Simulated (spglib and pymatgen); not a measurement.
Space group I4/mcm (No. 140); a = b = 12.603 Å, c = 6.358 Å, α = β = γ = 90.00°

| atom | site | symmetry | x | y | z |
|---|---|---|---|---|---|
| Nd | 16k | m.. | 0.0861 | 0.2174 | 0.0000 |
| Nd | 4b | -42m | 0.0000 | 0.5000 | 0.2500 |
| Tl | 8h | m.2m | 0.3400 | 0.1600 | 0.0000 |
| Tl | 4a | 422 | 0.0000 | 0.0000 | 0.2500 |

Question: Describe the stacking of atomic layers parallel to (001) and the surface mesh of an ideal cut.

Answer: Surface mesh 12.603 Å × 12.603 Å, angle 90.0°, area 158.82 Å². The stacking repeats (up to a lateral shift) every 3.179 Å. Layers (atoms within 0.1 Å grouped), per mesh:

| layer | height (Å) | atoms | gap to next (Å) |
|---|---|---|---|
| 1 | 0.00 | Nd2 Tl2 | 1.59 |
| 2 | 1.59 | Nd8 Tl4 | 1.59 |

Structure: Materials Project mp-1105755, relaxed with DFT. By spglib and pymatgen, symprec 0.01 Å.
